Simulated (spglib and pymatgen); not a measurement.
Space group P6/mmm (No. 191); a = 8.688 Å, b = 8.688 Å, c = 8.100 Å, α = 90.00°, β = 90.00°, γ = 120.00°

```
atom  site  symmetry       x       y       z
----  ----  --------  ------  ------  ------
Li      1b     6/mmm  0.0000  0.0000  0.5000
Li      2c      -6m2  0.3333  0.6667  0.0000
Fe     12o       .m.  0.1668  0.3336  0.2470
Fe      6i       2mm  0.5000  0.5000  0.2557
Ge      4h       3m.  0.3333  0.6667  0.3420
Ge      6k       m2m  0.3242  0.3242  0.5000
Ge      6j       m2m  0.0000  0.3423  0.0000
Ge      2e       6mm  0.0000  0.0000  0.1565
```

Decompose the zone-centre vibrations into irreducible representations and say which are IR or Raman active.

Point group 6/mmm, 39 atoms in the primitive cell, 117 modes. Γ = 7A1g + 3A2g + 5B1g + 4B2g + 9E1g + 10E2g + A1u + 9A2u + 4B1u + 6B2u + 13E1u + 7E2u. Acoustic: A2u + E1u. IR active: 8A2u + 12E1u. Raman active: 7A1g + 9E1g + 10E2g. Silent: 3A2g + 5B1g + 4B2g + A1u + 4B1u + 6B2u + 7E2u. (Labels as in phonopy's character tables, standard setting.)

Coordinates from mp-652399 of the Materials Project (computed, not measured). (spglib and pymatgen; tolerance 0.01 Å.)
